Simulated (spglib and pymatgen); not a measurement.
Bi$_{3}$ClO$_{4}$ in C2/c

Space group C2/c (No. 15); a = 19.606 Å, b = 5.798 Å, c = 5.792 Å, α = γ = 90.00°, β = 106.77°

| atom | site | symmetry | x | y | z |
|---|---|---|---|---|---|
| Bi | 8f | 1 | 0.3553 | 0.2967 | 0.0614 |
| Bi | 4e | 2 | 0.0000 | 0.2952 | 0.2500 |
| Cl | 4d | -1 | 0.2500 | 0.2500 | 0.5000 |
| O | 8f | 1 | 0.4337 | 0.0663 | 0.0071 |
| O | 8f | 1 | 0.0899 | 0.0412 | 0.6025 |

What layers does a cut along (011) meet, and what is the surface unit cell?

Surface mesh 8.196 Å × 19.606 Å, angle 101.8°, area 157.31 Å². The stacking repeats (up to a lateral shift) every 2.004 Å. Layers (atoms within 0.1 Å grouped), per mesh:

```csv
layer,height (Å),atoms,gap to next (Å)
1,0.00,O Bi,0.33
2,0.34,O3 Bi,0.48
3,0.82,Bi O3,0.33
4,1.15,Bi O,0.43
5,1.58,Bi2 Cl2,0.43
```

The structure is the DFT-relaxed one (GGA, GGA+U or r2SCAN) of Materials Project entry mp-29558. By spglib and pymatgen, symprec 0.01 Å.
